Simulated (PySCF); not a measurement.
Gas-phase reaction: TiCl₃OH + O ⇌ TiOCl₂ + HOCl

Computed with PySCF (xtb for GFN2) and rigid-rotor harmonic-oscillator thermochemistry at 1 bar. S°(298 K) at PBE0/def2-TZVP differs from the NASA 1993 table for TiOCl₂ (+10 J/mol/K); whether the harmonic model or the table's entry is off was not settled. † marks an energy on the PBE0/def2-TZVP geometry and frequencies; other levels use their own. CCSD(T) freezes the core. Open shells (unrestricted): O (multiplicity 3, electronic degeneracy 9); the rest are closed-shell singlets. GFN2 has no spin-polarisation term. Spin-orbit splitting is ignored; it lowers the true energy and changes the entropy of O. TiCl₃OH: computed as isolated molecules; such fragments, hydroxides, amides, oligomers or adducts are transient or little studied in the gas. CCSD(T) isn't extrapolated to the basis-set limit. The harmonic model lacks anharmonicity and excited electronic states, which grow with temperature; levels with a mode under 35 cm⁻¹ are left out. Soft modes under 120 cm⁻¹ make the harmonic entropy rough for TiCl₃OH, TiOCl₂. Warning, large T1 diagnostic: TiCl₃OH, TiOCl₂ (CCSD(T)/def2-SVP†). Warning, point group unlike the PBE0 one: TiCl₃OH, TiOCl₂ (GFN2-xTB, PBE/def2-SVP).

ΔH° and ΔS° at 298 K: CCSD(T)/def2-SVP† 22 kJ, 20 J/K; GFN2-xTB -262 kJ, 29 J/K; PBE/def2-SVP -41 kJ, 26 J/K; PBE0/def2-SVP† 13 kJ, 20 J/K; PBE0/def2-TZVP -3 kJ, 20 J/K; r2SCAN/def2-TZVP† 6 kJ, 20 J/K.

Q: With the heat capacities included, give log10 K (1 bar) at 500, 600, 1000, 1400, 1800 K from CCSD(T)/def2-SVP†, GFN2-xTB, PBE/def2-SVP, PBE0/def2-SVP†, PBE0/def2-TZVP, r2SCAN/def2-TZVP†.

A: 
```csv
T (K),CCSD(T)/def2-SVP†,GFN2-xTB,PBE/def2-SVP,PBE0/def2-SVP†,PBE0/def2-TZVP,r2SCAN/def2-TZVP†
500,-1.4,28.8,5.5,-0.5,1.2,0.2
600,-1.1,24.1,4.7,-0.4,1.1,0.3
1000,-0.7,14.7,3.0,-0.2,0.7,0.2
1400,-0.6,10.6,2.1,-0.2,0.4,0.0
1800,-0.6,8.3,1.6,-0.3,0.2,-0.1
```
